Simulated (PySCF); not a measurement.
Gas-phase reaction: 3 SiO = Si₃O₃

Energies from PySCF, thermal terms from the rigid-rotor harmonic-oscillator model, ideal gas at 1 bar. † marks an energy on the PBE0/def2-TZVP geometry and frequencies; other levels use their own. 6-31G* has spherical d functions here. All species are closed-shell singlets. B3LYP is the form with VWN-RPA correlation. Si₃O₃: computed as isolated molecules; such fragments, hydroxides, amides, oligomers or adducts are transient or little studied in the gas.

```tsv
level	ΔH°(298 K), kJ
B3LYP/6-31G*	-439
BLYP/def2-TZVP†	-389
M06-2X/def2-TZVP†	?
PBE/def2-SVP	-454
r2SCAN/def2-TZVP†	?
```

Task: Fill in the missing entries.

Result: 
- M06-2X/def2-TZVP†, ΔH°(298 K), kJ: -533
- r2SCAN/def2-TZVP†, ΔH°(298 K), kJ: -491
